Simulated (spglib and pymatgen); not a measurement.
# Fe₃B in Pnma

Space group Pnma (No. 62); a = 5.406 Å, b = 6.661 Å, c = 4.363 Å, α = 90.00°, β = 90.00°, γ = 90.00°

```csv
atom,site,symmetry,x,y,z
Fe,4c,.m.,0.0201,0.7500,0.3820
Fe,8d,1,0.3242,0.0560,0.3514
B,4c,.m.,0.1180,0.2500,0.0745
```

The cell is strained by -2 % along [010]; perpendicular directions and fractional coordinates are kept.

What space group results, and how do the sites split?

Orthorhombic, point group mmm (order 8, from 8), Pearson symbol oP16. Sites in one of the equivalent settings:

Space group Pnma (No. 62); a = 5.4062 Å, b = 6.5282 Å, c = 4.3635 Å, α = β = γ = 90.00°

```tsv
atom	site	symmetry	x	y	z
Fe	4c	.m.	0.0201	0.7500	0.3820
Fe	8d	1	0.3242	0.0560	0.3514
B	4c	.m.	0.1180	0.2500	0.0745
```

Structure: Materials Project mp-973682, relaxed with DFT. Worked out with spglib and pymatgen to 0.01 Å.
